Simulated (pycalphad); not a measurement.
All values are pycalphad results on the COST 507 light-alloy database (1999) (1 atm), not direct measurements. The data set is of 1999 and partly superseded.

Molar enthalpy of Sn-7.697Zn (wt.%) in equilibrium (SER reference):

```tsv
T (K)	H (kJ/mol)	phases
900	25.25	LIQUID
870	24.42	LIQUID
840	23.58	LIQUID
810	22.75	LIQUID
780	21.91	LIQUID
750	21.08	LIQUID
720	20.24	LIQUID
690	19.40	LIQUID
660	18.57	LIQUID
630	17.73	LIQUID
600	16.90	LIQUID
570	16.06	LIQUID
540	15.22	LIQUID
510	14.38	LIQUID
490	13.81	LIQUID
480	13.53	LIQUID
470	4.90	BCT_A5 + HCP_ZN
460	4.60	BCT_A5 + HCP_ZN
450	4.30	BCT_A5 + HCP_ZN
420	3.42	BCT_A5 + HCP_ZN
390	2.56	BCT_A5 + HCP_ZN
360	1.71	BCT_A5 + HCP_ZN
330	0.88	BCT_A5 + HCP_ZN
300	0.06	BCT_A5 + HCP_ZN
```

Cooling from 480 K to 470 K, across the freezing range, releases 8.6 kJ/mol, or 77.2 J/g. The slope is 28 J/(mol K) in the liquid and 30 J/(mol K) just below the solidus, where it includes any heat of precipitation. Liquidus 472 K, solidus 472 K. Changes were sought between steps of 10 K, so a narrower field can be missed.

HCP_ZN is hcp (Zn); BCT_A5 is bct (Sn).
